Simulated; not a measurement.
# Relaxing random alloy of the monoclinic HfO2-TiO2 line, x = 0.125 (96 atoms), part 2 of 4

Wanted: the relaxed structure of random alloy of the monoclinic HfO2-TiO2 line, x = 0.125 (96 atoms) and its electronic structure.

Kohn-Sham DFT, PBE, PAW (set soft_2), plane waves.

The cell: 28 Hf, 64 O and 4 Ti. The host structure and its lattice constant were typed by rule, without a check against the phase diagram. The levels lack spin–orbit coupling.

So far. Step 2 (Single point at the start): Neighbours are counted within 2.82 Å (O-Hf), 2.68 Å (O-Ti).

## 3. Cell and atoms relaxed

Cell and atoms are freed together, to release stress as well as forces.

File input.yaml:

```yaml
crystal:
  lattice:
    - [10.21575, 0.0, 0.0]
    - [0.0, 10.31513, 0.0]
    - [-1.76333, 0.0, 10.42543]
  atoms:
    [... the 96 atom lines of step 2 ...]
kpoints:
  mp_grid: { grid: [2, 2, 2] }
hamiltonian:
  xc: pbe
scf:
  occupations: { method: fermi_dirac, width: 0.025 }
output:
  forces: true
relax:
  f_tol: 0.04
  max_steps: 150
  cell: {}
```

Launch:

```
> dft run input.yaml --threads 6 --pin off --max-ram 102400MiB --backend cuda --events-out ev --progress --plain --runs-dir out
```

Numbers of over 12 decimals in the logs are rounded to 6 here.

The log of the run:

```text
[...]
GPU FFT provider: cuFFT
GPU libraries: cuBLAS 13.8.2, cuFFT 12.4.0, cuSOLVER 12.3.4
Crystal: 96 atoms, lattice volume = 1098.598 Å³
Basis set: ecut = 420 eV, 21497 PW (Γ), exchange–correlation on 144×144×144 points (8 copies of the dense FFT grid, shifted against one another)
Bands: 696, of which v1, the nominal top of the filled ones, is band 580 counted from 1 (579 counted from 0)
Symmetry: 1 space group operations
[...]
k-points: 8
[...]
GPU buffer pool allocated for 373248 grid points (all kernels)
[...]
SCF iter   1: F=—  HF=-486677.487110 eV  |F-HF|=—  |Δ(HF+E_count)|=         —  Δρ=4.59e-3  dr2=4.05e-1  ethr=1.77e-3  ⟨swp⟩=5.0  Hψ=16584  notcnv=0  defer=720
[...]
SCF iter  11: F=-486677.436752 eV  HF=-486677.436752 eV  |F-HF|=1.89e-8  |Δ(HF+E_count)|=   6.82e-8  Δρ=2.41e-6  dr2=7.60e-8  ethr=8.62e-12  ⟨swp⟩=4.0  Hψ=16469  notcnv=0
SCF 1 converged in 11 iterations: F = -486677.436752 eV  dr2 = 7.60e-8
[...]
relax step   1: F+E_penalty+E_count = -486677.43675245 eV  Δ(F+E_penalty+E_count) = +0.000e0 eV  max|allowed force component| = 1.847e0 eV/Å  Δτ_max = 0.0000 Å  P = +4.080 GPa  Ω = 1098.598 Å³  (11 SCF iters, dr2 threshold 1.00e-7 eV, accepted)
[... from here on, the SCF cycles and remarks between the steps are left out ...]
relax step   2: F+E_penalty+E_count = -486679.32052182 eV  Δ(F+E_penalty+E_count) = -1.884e0 eV  max|allowed force component| = 7.629e-1 eV/Å  Δτ_max = 0.1374 Å  P = -1.518 GPa  Ω = 1115.979 Å³  energy of the carried Pulay correction = -8.349e-2 eV  (9 SCF iters, dr2 threshold 9.60e-6 eV, accepted)
relax step   3: F+E_penalty+E_count = -486679.78291814 eV  Δ(F+E_penalty+E_count) = -4.624e-1 eV  max|allowed force component| = 5.154e-1 eV/Å  Δτ_max = 0.0406 Å  P = -0.626 GPa  Ω = 1113.378 Å³  energy of the carried Pulay correction = -7.108e-2 eV  (7 SCF iters, dr2 threshold 9.60e-6 eV, accepted)
relax step   4: F+E_penalty+E_count = -486680.09005350 eV  Δ(F+E_penalty+E_count) = -3.071e-1 eV  max|allowed force component| = 2.788e-1 eV/Å  Δτ_max = 0.0967 Å  P = +0.050 GPa  Ω = 1112.894 Å³  energy of the carried Pulay correction = -6.876e-2 eV  (8 SCF iters, dr2 threshold 9.60e-6 eV, accepted)
relax step   5: F+E_penalty+E_count = -486680.10450176 eV  Δ(F+E_penalty+E_count) = -1.445e-2 eV  max|allowed force component| = 1.455e-1 eV/Å  Δτ_max = 0.1042 Å  P = -0.178 GPa  Ω = 1117.526 Å³  energy of the carried Pulay correction = -9.085e-2 eV  (9 SCF iters, dr2 threshold 4.86e-6 eV, accepted)
relax step   6: F+E_penalty+E_count = -486680.13906624 eV  Δ(F+E_penalty+E_count) = -3.456e-2 eV  max|allowed force component| = 1.044e-1 eV/Å  Δτ_max = 0.0315 Å  P = +0.190 GPa  Ω = 1116.074 Å³  energy of the carried Pulay correction = -8.394e-2 eV  (8 SCF iters, dr2 threshold 1.32e-6 eV, accepted)
relax step   7: F+E_penalty+E_count = -486680.14488170 eV  Δ(F+E_penalty+E_count) = -5.815e-3 eV  max|allowed force component| = 6.770e-2 eV/Å  Δτ_max = 0.0477 Å  P = +0.030 GPa  Ω = 1117.470 Å³  energy of the carried Pulay correction = -9.059e-2 eV  (8 SCF iters, dr2 threshold 6.81e-7 eV, accepted)
relax step   8: F+E_penalty+E_count = -486680.14692506 eV  Δ(F+E_penalty+E_count) = -2.043e-3 eV  max|allowed force component| = 1.329e-2 eV/Å  Δτ_max = 0.0131 Å  P = +0.000 GPa  Ω = 1117.371 Å³  energy of the carried Pulay correction = -9.012e-2 eV  (7 SCF iters, dr2 threshold 2.86e-7 eV, accepted)
relax step   9: F+E_penalty+E_count = -486680.24835791 eV  Δ(F+E_penalty+E_count) = -1.014e-1 eV  max|allowed force component| = 1.275e-2 eV/Å  Δτ_max = 0.0000 Å  P = +0.156 GPa  Ω = 1117.371 Å³  stress off target by 2.15e-1 GPa  SCF on the basis re-selected at this cell (its energy is not comparable with the rows above)  (8 SCF iters)
relax step  10: F+E_penalty+E_count = -486680.24354522 eV  Δ(F+E_penalty+E_count) = +4.813e-3 eV  max|allowed force component| = 5.746e-3 eV/Å  Δτ_max = 0.0086 Å  P = -0.012 GPa  Ω = 1118.536 Å³  energy of the carried Pulay correction = -5.614e-3 eV  (8 SCF iters, dr2 threshold 1.16e-7 eV, accepted)
relax step  11: F+E_penalty+E_count = -486680.24928949 eV  Δ(F+E_penalty+E_count) = -5.744e-3 eV  max|allowed force component| = 5.746e-3 eV/Å  Δτ_max = 0.0000 Å  P = -0.009 GPa  Ω = 1118.536 Å³  stress off target by 2.97e-2 GPa  SCF on the basis re-selected at this cell (its energy is not comparable with the rows above)  (6 SCF iters)
[...]
SCF converged after 6 iterations
Free energy (F): -486680.249289 eV
[...]
Internal energy: -486680.249289 eV  (E = F + TS)
E sigma→0 (E₀):  -486680.249289 eV
Fermi energy:    14.518851 eV
[...]
--- Forces (eV/Å), atoms counted from 1 ---
  atom   1  Hf    -0.00264619     0.00131986     0.00201449
  atom   2  Hf    -0.00169085     0.00100480    -0.00358093
  atom   3  Hf    -0.00268384    -0.00061456    -0.00216275
  atom   4  Hf    -0.00318887    -0.00179548     0.00113172
  atom   5  O     -0.00027422     0.00029336    -0.00085386
  atom   6  O      0.00315312     0.00113537     0.00192402
  atom   7  O      0.00088701     0.00084442     0.00198870
  atom   8  O     -0.00122580    -0.00190382    -0.00091876
  atom   9  O      0.00077664     0.00017175    -0.00150464
  atom  10  O     -0.00065286    -0.00139449     0.00156941
  atom  11  O      0.00113871    -0.00008469     0.00022310
  atom  12  O      0.00216631     0.00273649    -0.00146789
  atom  13  Hf    -0.00254179     0.00441864     0.00519037
  atom  14  Hf     0.00207537    -0.00208287     0.00142042
[...]
atom  95  O     -0.00208175     0.00082504     0.00106877
  atom  96  O      0.00070316    -0.00233051    -0.00089594
  max |Σ_I F_I| component: 4.23e-6 eV/Å
--- Stress (GPa, compression-positive) ---
       -0.029055      -0.000571       0.004181
       -0.000571       0.003540       0.000360
        0.004181       0.000360      -0.000475
  P = ⅓ Tr σ = -0.0087 GPa (-0.087 kbar)
--- Band table (eV; the first three rows and the last of 8) ---
[...]
--- Relaxed structure (9 steps of the walk, 9 accepted, 2 SCFs on fresh bases) ---
  F+E_penalty+E_count = -486680.24928949 eV   max|allowed force component| = 5.746e-3 eV/Å   (the final SCF, on the basis selected at the relaxed cell)
  cell:  # Å, volume = 1118.5360 Å³
    - [10.263020, 0.010220, -0.00264695]
    - [0.010320, 10.340417, -0.00243754]
    - [-1.774190, -0.00422772, 10.540375]
  atoms:
    - { symbol: Hf, position: [0.140156, 0.018953, 0.105615] }
    - { symbol: Hf, position: [0.362345, 0.268878, 0.147160] }
    - { symbol: Hf, position: [0.361440, 0.479644, 0.394980] }
    - { symbol: Hf, position: [0.142008, 0.225411, 0.356808] }
[...]
- { symbol: O, position: [0.721897, 0.870004, 0.988678] }
```

Wall time 55 s (1 × NVIDIA H100 80GB HBM3 with 6 threads of AMD EPYC 7R13 (Zen 3), shared host); peak memory 1.5 GiB.

That memory is the host's; the program planned up to 18.7 GiB on the GPU.

The program notes that the band table was not solved further than the SCF left it.

The steps of the relaxation:

```csv
step,energy less that of the first step (eV),largest force component (eV/Å),pressure (GPa),volume (Å³)
1,0.0000,1.8468,4.08,1098.60
2,-1.8838,0.7629,-1.52,1115.98
3,-2.3462,0.5154,-0.63,1113.38
4,-2.6533,0.2788,0.05,1112.89
5,-2.6677,0.1455,-0.18,1117.53
6,-2.7023,0.1044,0.19,1116.07
7,-2.7081,0.0677,0.03,1117.47
8,-2.7102,0.0133,0.00,1117.37
9*,-2.8116,0.0128,0.16,1117.37
10,-2.8068,0.0057,-0.01,1118.54
11*,-2.8125,0.0057,-0.01,1118.54
```

Relaxation steps marked * repeat the geometry before them on a plane-wave basis chosen anew for their cell, so energy and pressure can jump there.

```csv
cell as run,before,after,change
a (Å),10.216,10.263,+0.5 %
b (Å),10.315,10.340,+0.2 %
c (Å),10.574,10.689,+1.1 %
α (°),90.00,90.05,+0.1 %
β (°),99.60,99.57,-0.0 %
γ (°),90.00,89.89,-0.1 %
volume (Å³/atom),11.44,11.65,+1.8 %
```

The atoms that moved most (Å, as changes of fractional coordinates times the final cell):

```csv
atom,dx,dy,dz,length
O69,0.159,0.017,-0.087,0.182
O33,-0.052,-0.114,-0.131,0.181
O31,-0.021,0.170,-0.015,0.172
O48,0.090,0.034,-0.142,0.172
O11,0.052,-0.094,0.131,0.170
Ti27,0.148,-0.015,0.077,0.168
Ti64,-0.098,-0.134,0.017,0.167
O71,-0.084,0.071,0.104,0.152
```

The relaxation changed the energy by -29.3 meV/atom, and atoms moved by 0.095 Å r.m.s., 0.18 Å at most.

## 4. Distances and neighbours after relaxation

Bonds before and after, by the cutoffs listed below:

```csv
pair,bonds before,bonds after,mean before (Å),mean after (Å),spread before (Å),spread after (Å)
O-Hf,196,196,2.139,2.159,0.080,0.084
O-Ti,28,28,2.143,2.115,0.078,0.201
```

Density 9.22 g/cm³, 11.65 Å³ an atom.

g(r), total and by pair (bins of 0.2 Å):

```csv
r (Å),total,O-O,O-Hf,O-Ti,Hf-Hf,Hf-Ti,Ti-Ti
1.80,0.11,0.00,0.00,1.98,0.00,0.00,0.00
2.00,1.52,0.00,3.11,5.56,0.00,0.00,0.00
2.20,2.81,0.00,7.02,1.49,0.00,0.00,0.00
2.40,0.35,0.25,0.36,1.84,0.00,0.00,0.00
2.60,1.34,2.98,0.00,0.26,0.00,0.00,0.00
2.80,1.01,2.26,0.00,0.00,0.00,0.00,0.00
3.00,1.00,2.24,0.00,0.00,0.00,0.00,0.00
3.20,0.17,0.31,0.00,0.00,0.00,1.50,0.00
3.40,0.89,0.48,0.00,0.00,6.69,4.47,0.00
3.60,1.10,1.01,1.06,0.78,1.44,2.80,4.12
3.80,1.09,0.84,1.47,1.60,0.15,1.62,3.90
4.00,1.46,1.31,1.26,1.43,3.23,1.69,0.00
4.20,1.04,1.06,1.27,0.97,0.13,0.23,0.00
4.40,1.09,0.51,1.84,2.51,0.00,0.40,0.00
4.60,1.02,0.67,1.50,1.40,0.65,0.39,0.00
4.80,0.84,0.70,1.22,0.98,0.00,0.00,0.00
5.00,0.60,0.46,0.83,0.70,0.18,0.79,0.00
5.20,1.02,1.48,0.35,0.38,1.88,1.75,2.00
5.40,1.44,2.13,0.84,1.24,1.03,0.42,1.89
5.60,0.85,0.89,1.00,0.61,0.04,0.99,1.73
5.80,1.14,1.02,1.01,0.93,2.39,1.52,0.00
6.00,0.65,0.55,0.77,0.97,0.42,0.56,0.00
6.20,1.10,1.57,0.65,0.86,1.04,0.62,2.92
6.40,0.93,1.09,0.67,0.51,1.33,1.84,0.00
6.60,1.05,0.62,1.37,1.24,1.63,1.65,0.00
6.80,1.20,0.97,1.46,1.50,1.10,0.86,0.00
7.00,0.70,0.40,1.12,1.10,0.14,0.25,2.31
7.20,0.96,1.02,0.85,1.01,1.08,1.22,1.06
```

Bonds by pair of elements; cutoffs follow the first minimum of g(r), held within bounds set by covalent radii, and pairs that aren't listed don't count as bonded:

```csv
pair A-B,cutoff (Å),bonds,mean length (Å),spread (Å),shortest (Å),B about A,A about B
O-Hf,2.82,196,2.16,0.084,2.02,3.06,7
O-Ti,2.64,28,2.12,0.201,1.85,0.438,7
```

How many atoms have how many bonded neighbours:

```csv
element,mean,3,4,7
Hf,7,0,0,28
O,3.5,32,32,0
Ti,7,0,0,4
```

Bond angles, per cent of each kind in bins of 5°:

```csv
angle (°),O-Hf-O,Hf-O-Hf,O-Ti-O,Hf-O-Ti
65–70,0.3,0.0,4.8,0.0
70–75,23.3,0.0,22.6,0.0
75–80,9.7,0.0,5.9,0.0
80–85,8.8,0.0,4.8,0.0
85–90,14.1,0.0,13.1,0.0
90–95,0.9,0.5,5.9,0.0
95–100,0.0,10.5,0.0,19.7
100–105,4.4,26.5,2.4,15.2
105–110,0.3,34.7,5.9,22.7
110–115,2.7,5.5,7.1,18.2
115–120,10.2,0.0,3.6,3.0
120–125,1.4,0.0,0.0,0.0
125–130,0.0,0.9,0.0,4.5
130–135,4.1,9.1,2.4,7.6
135–140,2.7,0.9,2.4,0.0
140–145,6.6,5.9,4.8,3.0
145–150,0.9,5.5,4.8,6.1
150–155,2.9,0.0,3.6,0.0
155–160,1.9,0.0,1.2,0.0
160–165,0.2,0.0,0.0,0.0
165–170,4.6,0.0,2.4,0.0
170–175,0.0,0.0,1.2,0.0
175–180,0.0,0.0,1.2,0.0
```

Bond angles (no mean is given where the spread exceeds 20°):

```csv
angle,count,mean (°),spread (°)
O-Hf-O,588,-,-
Hf-O-Hf,219,112,15
O-Ti-O,84,-,-
Hf-O-Ti,66,112,14.3
Ti-O-Ti,3,121,18.4
```

Bond length by coordination (bonds to H left out):

```csv
element,coordination,atoms,mean bond length (Å)
O,3,32,2.08
O,4,32,2.21
```

First main peaks of g(r), for some of the pairs, lie near 2.61 Å (O-O), 2.15 Å (O-Hf), 2.00 Å (O-Ti), 3.44 Å (Hf-Hf) and 3.41 Å (Hf-Ti). By these cutoffs all Hf atoms have 7, 50 % of O atoms have 3 and as many 4 and all Ti atoms have 7 bonded neighbours.

## 5. Single point at the relaxed geometry

One more single point at the end of the walk gives the fuller output and checks the residual forces.

File input.yaml:

```yaml
crystal:
  lattice:
    - [10.26302, 0.01022, -0.00265]
    - [0.01032, 10.34042, -0.00244]
    - [-1.77419, -0.00423, 10.54037]
  atoms:
    - { symbol: Hf, position: [0.14016, 0.01895, 0.10561] }
    - { symbol: Hf, position: [0.36235, 0.26888, 0.14716] }
    - { symbol: Hf, position: [0.36144, 0.47964, 0.39498] }
    - { symbol: Hf, position: [0.14201, 0.22541, 0.35681] }
    [... 86 atom lines left out ...]
    - { symbol: O, position: [0.96658, 0.83752, 0.82459] }
    - { symbol: O, position: [0.52889, 0.59123, 0.9263] }
    - { symbol: O, position: [0.72398, 0.88014, 0.73911] }
    - { symbol: O, position: [0.77512, 0.63241, 0.51104] }
    - { symbol: O, position: [0.77294, 0.62198, 0.76236] }
    - { symbol: O, position: [0.7219, 0.87, 0.98868] }
kpoints:
  mp_grid: { grid: [2, 2, 2] }
hamiltonian:
  xc: pbe
scf:
  occupations: { method: fermi_dirac, width: 0.025 }
output:
  forces: true
  stress: true
  populations: true
  dos:
    method: { smearing: { sigma: 0.08 } }
    de: 0.05
    projected: { site_lists: { Hf: [Hf], O: [O], Ti: [Ti] } }
  eigenvalues: true
  write_density: true
  write_potential: true
  volumetric_format: npy
```

The log of the run:

```text
[...]
GPU FFT provider: cuFFT
GPU libraries: cuBLAS 13.8.2, cuFFT 12.4.0, cuSOLVER 12.3.4
Crystal: 96 atoms, lattice volume = 1118.536 Å³
Basis set: ecut = 420 eV, 21885 PW (Γ), exchange–correlation on 144×144×144 points (8 copies of the dense FFT grid, shifted against one another)
Bands: 696, of which v1, the nominal top of the filled ones, is band 580 counted from 1 (579 counted from 0)
Symmetry: 1 space group operations
[...]
k-points: 8
[...]
GPU buffer pool allocated for 373248 grid points (all kernels)
[...]
SCF iter   1: F=—  HF=-486680.248287 eV  |F-HF|=—  |Δ(HF+E_count)|=         —  Δρ=3.64e-3  dr2=1.57e-1  ethr=1.77e-3  ⟨swp⟩=5.0  Hψ=16615  notcnv=0  defer=664
[...]
SCF iter  11: F=-486680.249289 eV  HF=-486680.249289 eV  |F-HF|=1.44e-8  |Δ(HF+E_count)|=   1.66e-8  Δρ=1.04e-6  dr2=1.38e-8  ethr=8.62e-12  ⟨swp⟩=15.1  Hψ=51886  notcnv=0
SCF 1 converged in 11 iterations: F = -486680.249289 eV  dr2 = 1.38e-8
[...]
SCF converged after 11 iterations
Free energy (F): -486680.249289 eV
[...]
Internal energy: -486680.249289 eV  (E = F + TS)
E sigma→0 (E₀):  -486680.249289 eV
Fermi energy:    14.518823 eV
[...]
--- Forces (eV/Å), atoms counted from 1 ---
  atom   1  Hf    -0.00378828     0.00245542     0.00361490
  atom   2  Hf    -0.00298995     0.00061295    -0.00361044
  atom   3  Hf    -0.00315055     0.00051221    -0.00139075
  atom   4  Hf    -0.00399167    -0.00190323    -0.00017470
  atom   5  O      0.00066549    -0.00046940    -0.00087584
  atom   6  O      0.00331268     0.00173743     0.00153580
  atom   7  O      0.00110925     0.00105167     0.00223090
  atom   8  O     -0.00059716    -0.00177641    -0.00071789
  atom   9  O      0.00134471    -0.00065286    -0.00196376
  atom  10  O     -0.00068546    -0.00199668     0.00166946
  atom  11  O      0.00125004     0.00013771     0.00025378
  atom  12  O      0.00266777     0.00289662    -0.00132170
  atom  13  Hf    -0.00307252     0.00522297     0.00521418
  atom  14  Hf     0.00294900    -0.00248419     0.00103368
[...]
atom  95  O     -0.00146038     0.00128042     0.00037748
  atom  96  O      0.00042137    -0.00178345    -0.00077073
  max |Σ_I F_I| component: 1.75e-5 eV/Å
--- Stress (GPa, compression-positive) ---
       -0.029114      -0.000351       0.004356
       -0.000351       0.003435       0.000222
        0.004356       0.000222      -0.000242
  P = ⅓ Tr σ = -0.0086 GPa (-0.086 kbar)
--- Band table (eV; the first three rows and the last of 8) ---
[...]
--- Löwdin populations: 96 sites ---
  site symbol       q [e]
     0     Hf     24.5799
     1     Hf     24.5722
     2     Hf     24.5730
[...]
95      O      6.6907
  spilling = 0.002587 (of n_electrons = 1160.000000)
```

It took 11 s on 1 × NVIDIA H100 80GB HBM3 with 6 threads; peak memory 3 GiB.

That memory is the host's; the program planned up to 20.5 GiB on the GPU.

Read from the output:

| Quantity | Value |
| --- | --- |
| free energy | -486680.2493 eV |
| free energy per atom | -5069.5859 eV/atom |
| SCF cycles | 11 |
| pressure | -0.00864 GPa |
| r.m.s. force component | 0.00196 eV/Å |
| longest force | 0.00799 eV/Å |
| Fermi energy | 14.52 eV |
| gap (highest filled to lowest empty level) | 2.734 eV |
| spilling of the projection | 0.002587 |

Löwdin charges by element and coordination (they lack the spilled electrons, 0.031 e an atom on average):

```csv
element,coordination,atoms,mean charge (e),spread,least,most
Hf,all,28,1.43,0.0065,1.42,1.44
O,all,64,-0.665,0.0287,-0.711,-0.607
O,3,32,-0.639,0.0131,-0.659,-0.607
O,4,32,-0.692,0.0083,-0.711,-0.679
Ti,all,4,1.40,0.0043,1.39,1.40
```

Density of states as counts of states in windows of 1 eV (from the Fermi level), total and the larger projections:

```csv
from (eV),to (eV),total,O p,Hf d,Ti d,Hf f
-14,-12,0.0,0.0,0.0,0.0,0.0
-12,-11,392.0,1.3,0.2,0.0,390.0
-11,-7,0.0,0.0,0.0,0.0,0.0
-7,-6,23.7,16.4,4.7,0.4,0.1
-6,-5,83.6,59.5,17.7,2.5,0.2
-5,-4,69.3,53.8,9.8,1.9,0.3
-4,-3,78.7,65.2,8.3,1.8,0.3
-3,-2,100.2,89.9,6.0,1.3,0.4
-2,-1,28.5,26.9,0.9,0.2,0.1
-1,1,0.0,0.0,0.0,0.0,0.0
1,2,17.5,2.3,1.0,13.7,0.0
2,3,10.6,1.4,2.5,6.2,0.0
3,4,50.3,6.5,32.8,7.7,0.0
4,5,61.8,8.4,47.1,1.8,0.0
```

Between -26 and -14 eV lie 128 more states.

The stored curve holds about 904 of the 1160 electrons; the rest, give or take the few that broadening carries across the Fermi level, lie in deeper levels below its range.

The levels nearest the highest filled one (over half full), pooled over k-points and spins:

```csv
level less the highest filled one (eV),occupation
-0.133,2
-0.128,2
-0.127,2
-0.108,2
-0.0086,2
0,2
2.73,0
2.74,0
2.74,0
2.74,0
2.75,0
2.75,0
```

Electrostatic potential energy in the bc plane at fractional x = 0.359, with atoms of Hf and Ti within 0.2 Å of it. With pseudopotentials it is smooth inside the atoms' cores, unlike the true potential.

Values in eV, 13 rows by 16 columns, each cell a mean:
```
 -6  13  18  18  17  15   0 -18 -12  10  17  18  17  16   4 -14
-18  10  18  19  18  14  -8 -23 -22   5  17  19  18  15  -5 -25
  8  14  17  17  15  15  10   0   4  14  17  17  16  16  12   3
 18  18  14   0 -11   0  13  16  17  18  15   3  -8   1  14  17
 19  18  11 -18 -23 -18  10  17  19  18  12 -16 -23 -19   9  17
 18  18  14   2 -10   1  14  17  18  18  14   1 -13  -2  14  17
  6  15  17  17  15  15  11   1   4  14  16  16  15  15  12   3
-20   8  18  19  18  14  -7 -24 -23   4  17  18  18  16  -1 -24
 -5  12  18  18  18  15   2 -17 -13   9  17  18  18  17   7 -10
 16  16  15  11   7  12  14  12  14  16  16  13   9  13  16  15
 19  18  11 -14 -22 -12  12  17  18  18  13 -10 -22 -12  11  17
 19  18  12 -13 -22 -11  12  18  19  18  12 -13 -23 -14  11  18
 16  17  15  12   8  12  15  13  14  16  15  11   5  11  15  15
```
Columns run along b (10.3 Å; values clipped at the 3rd and 97th percentile), rows up along c (10.7 Å). Atoms in or near the plane, at fractional coordinates: Hf at (0.27, 0.15), Hf at (0.48, 0.39), Hf at (0.27, 0.65), Hf at (0.48, 0.90), Hf at (0.77, 0.14), Ti at (0.98, 0.40), Hf at (0.78, 0.64), Ti at (0.97, 0.89).

Valence density in the bc plane at fractional x = 0.359, with atoms of Hf and Ti within 0.2 Å of it. It is the smooth field of the valence electrons, not physical close to the nuclei.

Values in e/Å³, 13 rows by 16 columns, each cell a mean:
```
 2  0  0  0  0  0  1  8  4  0  0  0  0  0  1  3
 4  0  0  0  0  0  2 19 10  0  0  0  0  0  1  7
 0  1  0  0  0  0  0  1  1  0  0  0  0  0  0  1
 0  0  0  1  4  1  0  0  0  0  0  1  3  1  0  0
 0  0  0  6 23  6  0  0  0  0  0  5 23  7  0  0
 0  0  0  1  3  1  0  0  0  0  0  1  5  2  0  0
 0  0  0  0  0  0  0  1  1  0  0  0  0  0  0  1
 4  0  0  0  0  0  2 18 12  1  0  0  0  0  1  6
 2  0  0  0  0  0  1  7  5  0  0  0  0  0  0  2
 0  1  0  0  0  0  0  0  0  0  0  0  0  0  0  0
 0  0  0  5 16  4  0  0  0  0  0  3 14  4  0  0
 0  0  0  4 14  3  0  0  0  0  0  4 17  5  0  0
 0  0  1  0  0  0  0  0  0  0  0  0  0  0  0  0
```
Columns run along b (10.3 Å), rows up along c (10.7 Å). Atoms in or near the plane, at fractional coordinates: Hf at (0.27, 0.15), Hf at (0.48, 0.39), Hf at (0.27, 0.65), Hf at (0.48, 0.90), Hf at (0.77, 0.14), Ti at (0.98, 0.40), Hf at (0.78, 0.64), Ti at (0.97, 0.89).

Mean Löwdin charges: Hf +1.43, O -0.67, Ti +1.40 e. The largest share in the top eV of filled states is O p (94 % of the projected weight), and in the lowest eV of empty states Ti d (78 % of the projected weight).

Local excerpt of 10 atoms (numbers count through the whole input) about Ti62, one of the 4 Ti atoms; x, y, z are measured from there.

```csv
atom,x,y,z,distance (Å),bonds,Löwdin charge (e)
Ti62,0.00,0.00,0.00,0.00,7,1.40
O66,1.06,1.32,-0.79,1.87,3,-0.61
O17,1.55,-1.19,0.27,1.97,3,-0.64
O67,0.68,0.58,1.77,1.98,3,-0.62
O69,-1.56,1.02,0.81,2.03,4,-0.69
O70,-0.76,-1.45,-1.37,2.13,4,-0.71
O71,-1.30,-1.58,1.27,2.41,4,-0.70
O60,-1.27,1.05,-1.79,2.44,4,-0.68
Hf16,2.37,-0.57,2.16,3.26,7,1.42
Hf63,-0.59,2.01,2.52,3.28,7,1.43
```

The column of bonds counts only the pairs O-Hf within 2.82 Å, O-Ti within 2.64 Å; other neighbours, such as metal atoms beside each other in a compound, aren't counted, and periodic images can show an atom twice.

(Continued in part 3 of 4.)

[Logs are printed without paths, hosts, clocks, repeated set-up lines and the standing remarks that a program may print on its own settings, such as how far it seeks lower states.]

[Hosts, paths, dates, database ids (printed as entryN), source tags and the programs' standing remarks are cut or masked in the printed files.]
